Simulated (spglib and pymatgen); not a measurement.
Space group R-3m, hexagonal axes (No. 166); a = 3.640 Å, b = 3.640 Å, c = 17.965 Å, α = 90.00°, β = 90.00°, γ = 120.00°

| atom | site | symmetry | x | y | z |
|---|---|---|---|---|---|
| Sr | 3a | -3m | 0.0000 | 0.0000 | 0.0000 |
| Ce | 3b | -3m | 0.0000 | 0.0000 | 0.5000 |
| N | 6c | 3m | 0.0000 | 0.0000 | 0.2356 |

**Question.** Generate every atomic position in the conventional cell.

**Answer.** 12 atoms, in fractional coordinates:

```csv
atom,x,y,z
Sr,0.0000,0.0000,0.0000
Sr,0.3333,0.6667,0.6667
Sr,0.6667,0.3333,0.3333
Ce,0.0000,0.0000,0.5000
Ce,0.3333,0.6667,0.1667
Ce,0.6667,0.3333,0.8333
N,0.0000,0.0000,0.2356
N,0.0000,0.0000,0.7644
N,0.3333,0.6667,0.4311
N,0.3333,0.6667,0.9023
N,0.6667,0.3333,0.0977
N,0.6667,0.3333,0.5689
```

The structure is the DFT-relaxed one (GGA, GGA+U or r2SCAN) of Materials Project entry mp-11178. By spglib and pymatgen, symprec 0.01 Å.
